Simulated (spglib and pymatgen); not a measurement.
```cif
data_Cl10Nb2P8S20
_chemical_formula_sum 'Nb2 P8 S20 Cl10'
_space_group_name_H-M_alt 'P-1'
_space_group_IT_number 2
_space_group_name_Hall '-P 1'
_cell_length_a 10.30219
_cell_length_b 11.72849
_cell_length_c 12.32645
_cell_angle_alpha 70.670
_cell_angle_beta 67.724
_cell_angle_gamma 67.637
loop_
_space_group_symop_operation_xyz
  'x, y, z'
  '-x, -y, -z'
loop_
_atom_site_label
_atom_site_type_symbol
_atom_site_symmetry_multiplicity
_atom_site_Wyckoff_symbol
_atom_site_fract_x
_atom_site_fract_y
_atom_site_fract_z
_atom_site_occupancy
Nb1 Nb 2 i 0.04210 0.12850 0.34390 1
P1 P 2 i 0.30500 0.34940 0.83670 1
P2 P 2 i 0.37760 0.27130 0.56790 1
P3 P 2 i 0.29940 0.05580 0.83650 1
P4 P 2 i 0.02480 0.32410 0.76310 1
S1 S 2 i 0.65710 0.12020 0.08520 1
S2 S 2 i 0.07350 0.12980 0.84820 1
S3 S 2 i 0.15140 0.34520 0.58030 1
S4 S 2 i 0.42490 0.07720 0.65350 1
S5 S 2 i 0.18030 0.60830 0.22600 1
S6 S 2 i 0.07880 0.42240 0.84880 1
S7 S 2 i 0.49060 0.29060 0.40160 1
S8 S 2 i 0.35240 0.15510 0.92180 1
S9 S 2 i 0.64840 0.56090 0.08460 1
S10 S 2 i 0.43070 0.37000 0.65380 1
Cl1 Cl 2 i 0.19990 0.95180 0.26540 1
Cl2 Cl 2 i 0.13230 0.01150 0.53230 1
Cl3 Cl 2 i 0.21670 0.23200 0.26870 1
Cl4 Cl 2 i 0.12610 0.72440 0.54190 1
Cl5 Cl 2 i 0.92450 0.20600 0.19850 1
```

### Question
Do the factor-group analysis of the Γ-point phonons.

### Answer
Point group -1, 40 atoms in the primitive cell, 120 modes. Γ = 60Ag + 60Au. Acoustic: 3Au. IR active: 57Au. Raman active: 60Ag. Silent: none. (Labels as in phonopy's character tables, standard setting.)

Coordinates from mp-561160 of the Materials Project (computed, not measured). By spglib and pymatgen, symprec 0.01 Å.
